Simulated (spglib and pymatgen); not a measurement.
**CoSn₃ structure problem**

An unreduced description of a crystal follows.

```
CoSn3
1.0
   -1.16269    -7.38380    -8.05546
    5.00768     2.55897     7.07973
   -3.25348   -10.10382    -2.84437
Co Sn
4 12
Cartesian
 -0.42237  -2.25391  -1.21487
  2.38760  -4.77492   2.33150
  0.45473  -6.02633   0.90281
 -1.74298 -11.10632  -2.63055
  0.12938  -3.90026  -3.25880
  1.50050  -3.69975   0.02002
 -0.79493  -8.67015  -3.30748
  2.62292  -2.10464   2.41377
  0.86923 -11.41865  -3.15146
  0.21942  -8.69661   0.82054
 -1.94819  -9.14404  -6.64158
  0.81041  -6.76640  -1.66969
 -1.37984 -11.59999  -5.25930
 -2.53311 -12.07387  -8.59340
 -0.20393  -6.73994  -5.79771
  1.34184  -7.10151   3.21429
```

Problem. What is the symmetry of this crystal? Give space group, standard cell and sites.

Solution. Orthorhombic, point group mmm, Pearson symbol oS32; the primitive cell holds 16 atoms. Sites, in one of the equivalent choices of origin:

Space group Cmce (No. 64); a = 16.9725 Å, b = 6.2390 Å, c = 6.2462 Å, α = 90.00°, β = 90.00°, γ = 90.00°

```json
[
 {"atom": "Co", "site": "8d", "symmetry": "2..", "x": "0.4202", "y": "0.0000", "z": "0.0000"},
 {"atom": "Sn", "site": "8f", "symmetry": "m..", "x": "0.0000", "y": "0.1631", "z": "0.1626"},
 {"atom": "Sn", "site": "16g", "symmetry": "1", "x": "0.1649", "y": "0.3118", "z": "0.3091"}
]
```

Coordinates from mp-1183777 of the Materials Project (computed, not measured). Analysis: spglib and pymatgen, 0.01 Å.
